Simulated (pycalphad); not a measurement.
Effect of Al content in Zn-Al

Computed with pycalphad from the COST 507 light-alloy database (1999), at 1 atm. The data set is of 1999 and partly superseded. Phase fractions are per mole of atoms.

Task: One of these alloys has its liquidus at 663 K, its solidus at 654 K, and holds HCP_ZN 0.87, FCC_A1 0.13 at 425 K. Which?
A. Zn-26.5Al (at.%)
B. Zn-53Al (at.%)
C. Zn-13.25Al (at.%)
D. Zn-39.75Al (at.%)

Result: C, Zn-13.25Al (at.%). The others: Zn-26.5Al (at.%), liquidus 720, solidus 654; Zn-39.75Al (at.%), liquidus 762, solidus 676; Zn-53Al (at.%), liquidus 795, solidus 706

FCC_A1 is fcc; HCP_ZN is hcp (Zn).
